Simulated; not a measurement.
Zero-point energy: PBE against PBE0 for 8 heavy main-group (beyond krypton) species (kcal/mol; each level at its own relaxed geometries; where no basis is named, def2-TZVP with def2 ECPs; DFT functionals carry a dispersion term only where D3 is named).

```
species                                                                        quantity    PBE
-----------------------------------------------------------  --------------------------  -----
tellurium hexafluoride (SMILES F[Te](F)(F)(F)(F)F), singlet  harmonic zero-point energy   8.87
Sn(Me)4 (SMILES [CH3][Sn]([CH3])([CH3])[CH3]), singlet       harmonic zero-point energy  87.49
Sb(Me)3, singlet                                             harmonic zero-point energy  66.00
SiI2, singlet                                                harmonic zero-point energy   1.06
In(Me)3(NH3), singlet                                        harmonic zero-point energy  87.09
[SbCl4]+, singlet                                            harmonic zero-point energy   3.15
[SbI2]+, singlet                                             harmonic zero-point energy   0.72
SbI3, singlet                                                harmonic zero-point energy   1.03
```

Task: In which direction, and by how much, should these PBE values differ from PBE0?

Result: Over these rows PBE lies above PBE0 in 0 and below it in 8. Mean signed difference -1.05 kcal/mol (median -0.50), mean absolute 1.05 kcal/mol. Range: -2.64 (In(Me)3(NH3), singlet) to -0.05 (SiI2, singlet); the mean absolute value is 3.2 % of the mean PBE0 value.

```csv
species,quantity,PBE,PBE0,PBE − PBE0
"tellurium hexafluoride (SMILES F[Te](F)(F)(F)(F)F), singlet",harmonic zero-point energy,8.87,9.64,-0.78
"Sn(Me)4 (SMILES [CH3][Sn]([CH3])([CH3])[CH3]), singlet",harmonic zero-point energy,87.49,90.06,-2.57
"Sb(Me)3, singlet",harmonic zero-point energy,66.00,68.02,-2.02
"SiI2, singlet",harmonic zero-point energy,1.06,1.11,-0.05
"In(Me)3(NH3), singlet",harmonic zero-point energy,87.09,89.73,-2.64
"[SbCl4]+, singlet",harmonic zero-point energy,3.15,3.38,-0.22
"[SbI2]+, singlet",harmonic zero-point energy,0.72,0.77,-0.05
"SbI3, singlet",harmonic zero-point energy,1.03,1.11,-0.07
```

PBE0 is itself an approximate functional, so these are differences between two approximations. How the rows were picked: each rests on the lowest structure that PBE0 found for a species, here main-group singlets alone, and only if it has the bonds drawn (isomer and cluster sets apart). 46 such values of this class stand on points that pass the checks (modes over 15 cm⁻¹, clear bonding, no singlet with degenerate open orbitals and, where defined, T1 under 0.022 for singlets or 0.03 for open shells and <S²> within 0.1 of the pure value); species with a large T1 in CCSD(T) are not taken. For 46 of them PBE reaches like points (same bonds, angles within 12°, torsions within 30°, angle sums at three-coordinate atoms within 8°) that pass too. These 8, one a species, are a random draw from those not tabulated elsewhere. Differences are taken before rounding.

Sb(Me)3, singlet, [SbCl4]+, singlet, [SbI2]+, singlet: Spin–orbit coupling is left out, which matters for heavy atoms.
